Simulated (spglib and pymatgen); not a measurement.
Space group Pm-3m (No. 221); a = b = c = 4.6880 Å, α = β = γ = 90.00°

```json
[
 {"atom": "Lu", "site": "1a", "symmetry": "m-3m", "x": "0.0000", "y": "0.0000", "z": "0.0000"},
 {"atom": "Tl", "site": "3c", "symmetry": "4/mm.m", "x": "0.0000", "y": "0.5000", "z": "0.5000"}
]
```

The cell is strained by +3 % along [010]; perpendicular directions and fractional coordinates are kept.

Task: Give the symmetry of the changed crystal and its independent sites.

Result: Tetragonal, point group 4/mmm (order 16, from 48), Pearson symbol tP4. (No energy is implied.) Sites in one of the equivalent settings:

Space group P4/mmm (No. 123); a = b = 4.6880 Å, c = 4.8286 Å, α = β = γ = 90.00°

```
atom  site  symmetry       x       y       z
----  ----  --------  ------  ------  ------
Lu      1a     4/mmm  0.0000  0.0000  0.0000
Tl      2e      mmm.  0.0000  0.5000  0.5000
Tl      1c     4/mmm  0.5000  0.5000  0.0000
```

Structure: Materials Project mp-2060, relaxed with DFT. Worked out with spglib and pymatgen to 0.01 Å.
